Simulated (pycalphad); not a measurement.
# Phase fractions of Zn-1.71Cu (at.%)

Source of the numbers: pycalphad with the COST 507 light-alloy database (1999); pressure 1 atm. The data set is of 1999 and partly superseded. Phase fractions are per mole of atoms. Diffusion is slow at the low end, where real alloys seldom reach equilibrium.

| T (°C) | LIQUID | HCP_ZN | HCP_A3 |
|---|---|---|---|
| 397 | - | 1.000 | - |
| 377 | - | 0.991 | 0.009 |
| 357 | - | 0.980 | 0.020 |
| 337 | - | 0.970 | 0.030 |
| 317 | - | 0.961 | 0.039 |
| 297 | - | 0.952 | 0.048 |
| 277 | - | 0.944 | 0.056 |
| 257 | - | 0.937 | 0.063 |
| 237 | - | 0.930 | 0.070 |
| 217 | - | 0.924 | 0.076 |
| 197 | - | 0.918 | 0.082 |
| 177 | - | 0.913 | 0.087 |
| 157 | - | 0.909 | 0.091 |
| 137 | - | 0.905 | 0.095 |
| 117 | - | 0.902 | 0.098 |
| 97 | - | 0.899 | 0.101 |
| 77 | - | 0.897 | 0.103 |
| 57 | - | 0.895 | 0.105 |
| 37 | - | 0.894 | 0.106 |

HCP_A3 is hcp; HCP_ZN is hcp (Zn). In Cu-Zn the hcp model also describes the ε phase near CuZn₄.
